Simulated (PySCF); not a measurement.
Job for PySCF: R-BP86/6-31G* on C4H10O (SMILES CCCCO).

```python
from pyscf import gto, scf, dft, mp
from pyscf.data.elements import chemcore

mol = gto.M(
    atom='''
    C     1.83922759   -0.08403330    0.42398601
    C     0.89785373    0.14354098   -0.75808389
    C    -0.51939763   -0.39182151   -0.53826920
    C    -1.28543896    0.32750963    0.56378066
    O    -2.60483320   -0.17863936    0.74067134
    H     2.85160460    0.24817204    0.18780668
    H     1.88872268   -1.14417085    0.68456311
    H     1.51616063    0.45980729    1.31311376
    H     1.31740303   -0.33633566   -1.64611698
    H     0.84940872    1.21344848   -0.98667860
    H    -1.08563681   -0.29510056   -1.47204454
    H    -0.48483503   -1.45965942   -0.30203436
    H    -1.30757650    1.40644426    0.35687711
    H    -0.79747222    0.19155378    1.52891069
    H    -3.07519061   -0.10071582   -0.09648179
    ''',
    basis='6-31g*',
    cart=True,
    charge=0, spin=0, verbose=3, max_memory=1800)
mf = dft.RKS(mol, xc='b88,p86')
mf.conv_tol = 1e-8
mf.max_cycle = 100
mf.kernel()
if not mf.converged:
    mf = mf.newton().run(mf.mo_coeff, mf.mo_occ)
```

Program output:

```
converged SCF energy = -233.646110808128
```

Self-consistency was reached.

Cost: about 7 core-seconds (a rough figure).
